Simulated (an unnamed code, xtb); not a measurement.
Process, species as SMILES: C=C(F)CC=O [3-fluorobut-3-enal] → C=COC(=C)F
Each molecule is optimised on its own at B3LYP-D3(BJ)/def2-TZVP (unnamed code), one conformer each, not searched for the lowest. Frequencies are from the unnamed code.

Wanted: isomerisation energy (enthalpy at 298 K, with B3LYP-D3(BJ) rigid-rotor harmonic-oscillator terms), in kcal/mol. Valence correlation only, unless marked. Spin-orbit coupling is left out. Non-relativistic. CBS marks a two-point X^-3 extrapolation of the correlation energy; Hartree-Fock from the larger set. [CCSD(T)-MP2]/basis is that difference in the basis named.

```csv
level,program,isomerisation energy (kcal/mol)
GFN2-xTB,xtb,2.2
HF/cc-pVQZ,unnamed code,16.7
SVWN5/def2-TZVPD,unnamed code,10.8
BLYP-D3(BJ)/def2-TZVPD,unnamed code + dftd3,15.1
PBE0/STO-3G,unnamed code,8.9
RPA@PBE/cc-pVTZ,unnamed code,16.2
"RI-MP2/CBS(cc-pVTZ,cc-pVQZ)+[CCSD(T)-MP2]/cc-pVTZ",unnamed code,15.5
```
